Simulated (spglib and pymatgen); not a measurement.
# Tm$_{2}$FeC$_{4}$ structure problem

```cif
data_C16Fe4Tm8
_chemical_formula_sum 'Tm8 Fe4 C16'
_space_group_name_H-M_alt 'Ibam'
_space_group_IT_number 72
_space_group_name_Hall '-I 2 2c'
_cell_length_a 7.40224
_cell_length_b 9.38348
_cell_length_c 4.93931
_cell_angle_alpha 90.000
_cell_angle_beta 90.000
_cell_angle_gamma 90.000
loop_
_atom_site_label
_atom_site_type_symbol
_atom_site_symmetry_multiplicity
_atom_site_Wyckoff_symbol
_atom_site_fract_x
_atom_site_fract_y
_atom_site_fract_z
_atom_site_occupancy
Tm1 Tm 8 j 0.34516 0.14474 0.00000 1
Fe1 Fe 4 a 0.00000 0.00000 0.25000 1
C1 C 8 j 0.16581 0.07795 0.50000 1
C2 C 8 j 0.16067 0.37013 0.00000 1
```

### Question
Compute the powder pattern for Cu Kα radiation (λ = 1.54184 Å).

### Answer
Simulated powder pattern, Cu Kα, λ = 1.54184 Å (kinematic, ideal powder, no thermal factors, no anomalous dispersion; the 30 strongest lines at most, above 1 %, up to 2θ = 90°):

```csv
2θ (°),d (Å),I/Imax (%),hkl
15.25,5.812,11,(110)
28.89,3.091,100,(121)
31.04,2.881,45,(130)
31.68,2.824,85,(211)
36.38,2.470,26,(002)
37.70,2.386,30,(310)
38.37,2.346,15,(040)
39.65,2.273,24,(112)
41.31,2.185,6.1,(022)
42.01,2.151,12,(231)
44.08,2.054,12,(202)
44.47,2.037,12,(141)
45.79,1.981,8.3,(240)
46.90,1.937,17,(330)
48.55,1.875,7.2,(132)
53.39,1.716,7.0,(312)
53.79,1.704,11,(411)
53.91,1.701,23,(042)
58.20,1.585,22,(251)
60.77,1.524,31,(332)
60.93,1.520,14,(123)
62.53,1.485,13,(213)
62.74,1.481,11,(402)
63.67,1.462,7.6,(161)
64.09,1.453,7.9,(440)
69.21,1.357,14,(521)
74.53,1.273,5.6,(451)
81.76,1.178,8.2,(370)
82.11,1.174,8.4,(253)
83.00,1.163,6.2,(172)
```

Coordinates from mp-7085 of the Materials Project (computed, not measured). By spglib and pymatgen, symprec 0.01 Å.
